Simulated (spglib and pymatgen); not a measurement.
## HfAsRu: one structure

```cif
data_As12Hf12Ru12
_chemical_formula_sum 'Hf12 As12 Ru12'
_space_group_name_H-M_alt 'Ima2'
_space_group_IT_number 46
_space_group_name_Hall 'I 2 -2a'
_cell_length_a 7.65279
_cell_length_b 11.51282
_cell_length_c 6.70329
_cell_angle_alpha 90.000
_cell_angle_beta 90.000
_cell_angle_gamma 90.000
loop_
_space_group_symop_operation_xyz
  'x, y, z'
  '-x, -y, z'
  '-x+1/2, y, z'
  'x+1/2, -y, z'
  'x+1/2, y+1/2, z+1/2'
  '-x+1/2, -y+1/2, z+1/2'
  '-x, y+1/2, z+1/2'
  'x, -y+1/2, z+1/2'
loop_
_atom_site_label
_atom_site_type_symbol
_atom_site_symmetry_multiplicity
_atom_site_Wyckoff_symbol
_atom_site_fract_x
_atom_site_fract_y
_atom_site_fract_z
_atom_site_occupancy
Hf1 Hf 4 b 0.25000 0.71742 0.02540 1
Hf2 Hf 4 b 0.75000 0.00138 0.16672 1
Hf3 Hf 4 b 0.25000 0.30217 0.04438 1
As1 As 4 b 0.25000 0.52673 0.24981 1
As2 As 8 c 0.00495 0.16638 0.24617 1
Ru1 Ru 4 a 0.00000 0.00000 0.50146 1
Ru2 Ru 8 c 0.02788 0.37762 0.37005 1
```

Which lines does a powder of this crystal give with Cu Kα radiation (λ = 1.54184 Å)?

Simulated powder pattern, Cu Kα, λ = 1.54184 Å (kinematic, ideal powder, no thermal factors, no anomalous dispersion; the 30 strongest lines at most, above 1 %, up to 2θ = 90°):

| 2θ (°) | I/Imax (%) | hkl |
|---|---|---|
| 26.77 | 7.7 | (031) |
| 30.87 | 15 | (022) |
| 35.61 | 45 | (202) |
| 35.74 | 100 | (231) |
| 39.00 | 93 | (222) |
| 39.16 | 40 | (240) |
| 41.15 | 26 | (013) |
| 41.35 | 22 | (042) |
| 41.47 | 25 | (051) |
| 47.06 | 15 | (033) |
| 47.38 | 7.6 | (060) |
| 47.53 | 37 | (400) |
| 57.26 | 7.2 | (024) |
| 57.47 | 8.0 | (053) |
| 57.72 | 7.1 | (071) |
| 62.63 | 13 | (224) |
| 62.84 | 14 | (253) |
| 63.07 | 13 | (271) |
| 64.65 | 12 | (413) |
| 64.79 | 10 | (442)+(080) |
| 64.87 | 11 | (451) |
| 69.12 | 8.8 | (433) |
| 75.61 | 10 | (215) |
| 76.04 | 7.1 | (273) |
| 76.17 | 8.2 | (282) |
| 77.52 | 6.0 | (424) |
| 77.70 | 7.8 | (453) |
| 77.91 | 5.8 | (471) |
| 80.67 | 9.1 | (631) |
| 82.67 | 11 | (622) |

Structure: Materials Project mp-1212409, relaxed with DFT. Worked out with spglib and pymatgen to 0.01 Å.
